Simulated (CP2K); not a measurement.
Input and output of a self-consistent single point for KF (Fm-3m, 2 atoms in the cell) (CP2K).

Method: PBEsol, GPW, DZVP-MOLOPT-SR-GTH basis, GTH-PBE potentials (GTH_POTENTIALS) (CP2K 2026.2).

```xyz
2
Lattice="3.7085 0.0000 0.0000 1.8542 3.2116 0.0000 1.8542 1.0705 3.0280" Properties=species:S:1:pos:R:3 pbc="T T T"
K      0.0000     0.0000     0.0000
F      3.7085     2.1411     1.5140
```

Reference input (self-consistent single point, DFT PBEsol, GPW, DZVP-MOLOPT-SR-GTH basis, GTH-PBE potentials (GTH_POTENTIALS)): CUTOFF = 550 Ry; REL_CUTOFF = 50 Ry; SMEAR/METHOD = GAUSSIAN; SIGMA = 0.05 eV; KPOINTS/SCHEME = MONKHORST-PACK 11 11 11; XC_FUNCTIONAL = PBE:PBESOL; K/BASIS_SET = DZVP-MOLOPT-SR-GTH; K/POTENTIAL = GTH-PBE-q9; F/BASIS_SET = DZVP-MOLOPT-SR-GTH; F/POTENTIAL = GTH-PBE-q7; METHOD = GPW; EPS_DEFAULT = 1e-10. This run's input differs from it in these lines:

```diff
@@ -39,3 +39,3 @@
     &KPOINTS
-      SCHEME MONKHORST-PACK 11 11 11
+      SCHEME MACDONALD 11 11 11 0 0 0.04545454545
     &END KPOINTS
```

Log, with long lists cut:

```
 SCF WAVEFUNCTION OPTIMIZATION

  Step     Update method      Time    Convergence         Total energy    Change
     1 NoMix/Diag. 0.20E+00      -     0.91510015       -52.5151719590 -5.25E+01
     2 Broy./Diag. 0.20E+00      -     0.04985003       -50.9935125269  1.52E+00
     3 Broy./Diag. 0.20E+00      -     0.04880340       -51.9991325490 -1.01E+00
     4 Broy./Diag. 0.20E+00      -     0.02280372       -52.5102467140 -5.11E-01
     5 Broy./Diag. 0.20E+00      -     0.02150381       -52.2258760620  2.84E-01
     6 Broy./Diag. 0.20E+00      -     0.00531129       -52.4608510861 -2.35E-01
   [... 3 lines left out ...]
    10 Broy./Diag. 0.20E+00      -     0.00006038       -52.4742572743  2.12E-04
    11 Broy./Diag. 0.20E+00      -     0.00000415       -52.4739094454  3.48E-04
    12 Broy./Diag. 0.20E+00      -     0.00000516       -52.4739263937 -1.69E-05
    13 Broy./Diag. 0.20E+00      -     9.8947E-09       -52.4739225923  3.80E-06
  *** SCF run converged in    13 steps ***

  Overlap energy of the core charge distribution:               0.00000000000000
  Self energy of the core charge distribution:               -121.43662805657317
  Core Hamiltonian energy:                                     31.61607016954270
  Hartree energy:                                              46.29371844760823
  Exchange-correlation energy:                                 -8.94708315288112
  Smearing free energy correction:                              0.00000000000000
  Fermi energy:                                                 0.10719845804863

  Total energy:                                               -52.47392259230337
  Total energy (extrapolated to sigma->0):                    -52.47392259230337

                     Mulliken Population Analysis

   [... lines left out ...]

 STRESS| Analytical stress tensor [bar]
 STRESS|                        x                   y                   z
 STRESS|      x        1.70144587021E+04   6.04908257090E+01   4.27734691554E+01
 STRESS|      y        6.04908257090E+01   1.69449620008E+04   2.49050979910E+01
 STRESS|      z        4.27734691554E+01   2.49050979910E+01   1.69276009825E+04
 STRESS| 1/3 Trace                                             1.69623405618E+04
```

The run converged in 13 iterations. Against the reference run the free energy stays essentially unchanged (within 1 meV/atom), the pressure stays at 1.70 GPa and the gap on the mesh goes from 6.399 to 6.472 eV.

The starting cell comes from a database of computed structures (which also holds hypothetical and non-ambient phases and stackings), without a prior relaxation at this level. Its lattice was rescaled by a random factor within 2.5 % of one. Values carry the incompleteness of an atom-centred basis. The potentials were made for another functional than the one used. Another mesh or the band path of this cell gives a smaller gap, so this value is not converged in the mesh.

Cost on one core of a shared machine: roughly 2 min.
